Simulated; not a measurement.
TaAs in P6₃/mmc

```cif
data_As2Ta2
_chemical_formula_sum 'Ta2 As2'
_space_group_name_H-M_alt 'P63/mmc'
_space_group_IT_number 194
_space_group_name_Hall '-P 6c 2c'
_cell_length_a 3.35616
_cell_length_b 3.35616
_cell_length_c 7.00710
_cell_angle_alpha 90.000
_cell_angle_beta 90.000
_cell_angle_gamma 120.000
loop_
_atom_site_label
_atom_site_type_symbol
_atom_site_symmetry_multiplicity
_atom_site_Wyckoff_symbol
_atom_site_fract_x
_atom_site_fract_y
_atom_site_fract_z
_atom_site_occupancy
Ta1 Ta 2 a 0.00000 0.00000 0.00000 1
As1 As 2 c 0.33333 0.66667 0.25000 1
```

**Question.** Do the factor-group analysis of the Γ-point phonons.

**Answer.** Point group 6/mmm, 4 atoms in the primitive cell, 12 modes. Γ = B1g + E2g + 2A2u + B2u + 2E1u + E2u. Acoustic: A2u + E1u. IR active: A2u + E1u. Raman active: E2g. Silent: B1g + B2u + E2u. (Labels as in phonopy's character tables, standard setting.)…

Relaxed structure: HSE06, not spin-polarised, no dispersion term. This is a model phase: the elements were set into a structure type, and it need not exist. By spglib and pymatgen, symprec 0.01 Å.
